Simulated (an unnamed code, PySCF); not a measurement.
Series Al-XY, Y = fluoro, computed as singlets and as triplets. Isolated molecules, 0 K electronic values unless said otherwise. One relaxed conformer stands for each flexible species; it need not be the lowest. Strings in code marks are SMILES.

Quantity: adiabatic spin-state energy, in kcal/mol. HF references are unrestricted for open shells and restricted for singlets. The restricted reference of `[OH][Al-][F]`, `[F][Al-][SH]` and `[F][AlH-]` is unstable towards unrestricted orbitals. Levels without diffuse functions put anions too high.

Level 1: frozen-core CCSD(T) with HF/aug-cc-pVQZ and the correlation energy extrapolated as X^-3 from aug-cc-pVTZ and aug-cc-pVQZ // PBE0-D3(BJ)/def2-TZVPD (unnamed code)
Level 2: BLYP/aug-cc-pVTZ // PBE0-D3(BJ)/def2-TZVPD (unnamed code)
Level 3: PBE/aug-cc-pVTZ // PBE0-D3(BJ)/def2-TZVPD (unnamed code)
Level 4: B3LYP/6-31G* // PBE0-D3(BJ)/def2-TZVPD (PySCF)

```csv
species,level 1,level 2,level 3,level 4
`[F][AlH-]`: multiplicity 3 minus multiplicity 1,(withheld),24.3,20.6,29.2
`[F][Al-][SH]`: multiplicity 3 minus multiplicity 1,40.2,40.5,36.6,44.8
`[OH][Al-][F]`: multiplicity 3 minus multiplicity 1,(withheld),41.5,(withheld),50.7
```

### Question
What belongs in the gaps?

### Answer

- `[F][AlH-]`: multiplicity 3 minus multiplicity 1, level 1: 24.9
- `[OH][Al-][F]`: multiplicity 3 minus multiplicity 1, level 1: 42.7
- `[OH][Al-][F]`: multiplicity 3 minus multiplicity 1, level 3: 38.2
